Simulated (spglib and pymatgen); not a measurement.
Space group P6₃/mmc (No. 194); a = 6.091 Å, b = 6.091 Å, c = 5.012 Å, α = 90.00°, β = 90.00°, γ = 120.00°

```csv
atom,site,symmetry,x,y,z
Li,6h,mm2,0.3335,0.1668,0.2500
Mg,2c,-6m2,0.3333,0.6667,0.2500
```

Compute the powder pattern for Cu Kα1 radiation (λ = 1.54056 Å).

Simulated powder pattern, Cu Kα1, λ = 1.54056 Å (kinematic, ideal powder, no thermal factors, no anomalous dispersion; the 30 strongest lines at most, above 1 %, up to 2θ = 90°):

| 2θ (°) | I/Imax (%) | hkl |
|---|---|---|
| 16.79 | 36 | (1 0 -1 0) |
| 24.48 | 85 | (1 0 -1 1) |
| 29.30 | 36 | (1 1 -2 0) |
| 33.96 | 24 | (2 0 -2 0) |
| 35.81 | 27 | (0002) |
| 38.54 | 100 | (2 0 -2 1) |
| 39.79 | 7.6 | (1 0 -1 2) |
| 45.46 | 5.1 | (2 1 -3 0) |
| 46.92 | 19 | (1 1 -2 2) |
| 49.14 | 24 | (2 1 -3 1) |
| 50.18 | 15 | (2 0 -2 2) |
| 51.96 | 6.8 | (3 0 -3 0) |
| 57.85 | 7.2 | (1 0 -1 3) |
| 59.17 | 4.4 | (2 1 -3 2) |
| 60.78 | 17 | (2 2 -4 0) |
| 64.71 | 6.6 | (3 0 -3 2) |
| 66.16 | 19 | (2 0 -2 3) |
| 66.53 | 9.1 | (3 1 -4 1) |
| 71.48 | 2.5 | (4 0 -4 0) |
| 72.59 | 19 | (2 2 -4 2) |
| 73.96 | 6.4 | (2 1 -3 3) |
| 74.31 | 13 | (4 0 -4 1) |
| 75.13 | 2.0 | (3 1 -4 2) |
| 75.88 | 2.7 | (0004) |
| 81.81 | 4.7 | (3 2 -5 1) |
| 82.61 | 3.2 | (4 0 -4 2) |
| 83.33 | 3.0 | (1 1 -2 4) |
| 84.01 | 2.9 | (4 1 -5 0) |
| 85.79 | 2.9 | (2 0 -2 4) |
| 88.83 | 3.8 | (3 1 -4 3) |

Structure: Materials Project mp-1094598, relaxed with DFT. By spglib and pymatgen, symprec 0.01 Å.
